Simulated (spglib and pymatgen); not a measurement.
**Li2(LuGe)3 structure problem**

```
Li2(LuGe)3
1.0
    2.06621    -5.58470     0.00000
    2.06621     5.58470     0.00000
    0.00000     0.00000    13.88789
Li Lu Ge
4 6 6
Direct
  0.72180   0.27820   0.42147
  0.27820   0.72180   0.57853
  0.27820   0.72180   0.92147
  0.72180   0.27820   0.07853
  0.86120   0.13880   0.75000
  0.13880   0.86120   0.25000
  0.56958   0.43042   0.88123
  0.43042   0.56958   0.11877
  0.43042   0.56958   0.38123
  0.56958   0.43042   0.61877
  0.16782   0.83218   0.75000
  0.83218   0.16782   0.25000
  0.90051   0.09949   0.54519
  0.09949   0.90051   0.45481
  0.09949   0.90051   0.04519
  0.90051   0.09949   0.95481
```

### Question
Determine the space group and list the independent atoms.

### Answer
Orthorhombic, point group mmm, Pearson symbol oS32; the primitive cell holds 16 atoms. Sites, in one of the equivalent choices of origin:

Space group Cmcm (No. 63); a = 4.1324 Å, b = 11.1694 Å, c = 13.8879 Å, α = β = γ = 90.00°

```csv
atom,site,symmetry,x,y,z
Li,8f,m..,0.0000,0.7218,0.0785
Lu,4c,m2m,0.0000,0.1388,0.2500
Lu,8f,m..,0.0000,0.4304,0.1188
Ge,4c,m2m,0.0000,0.1678,0.7500
Ge,8f,m..,0.0000,0.0995,0.0452
```

Coordinates from mp-3440 of the Materials Project (computed, not measured). (spglib and pymatgen; tolerance 0.01 Å.)
